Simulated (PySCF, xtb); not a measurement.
C4H5ClSi, SMILES C=CC#C[SiH2]Cl.

GFN2-xTB in xtb 6.7.1 at its own geometry gives an orbital gap of 3.80 eV and a dipole moment of 2.00 D.

Geometry: B3LYP-D3(BJ)/def2-SVP. This is a generated structure with no PubChem entry under its InChIKey; it may be hypothetical.

**Question.** What does B3LYP/def2-TZVP in PySCF give? (Estimate from the structure and the level; the computed values follow.)

**Answer.** gap 5.41 eV (levels -7.19 and -1.78 eV), dipole 2.28 D.
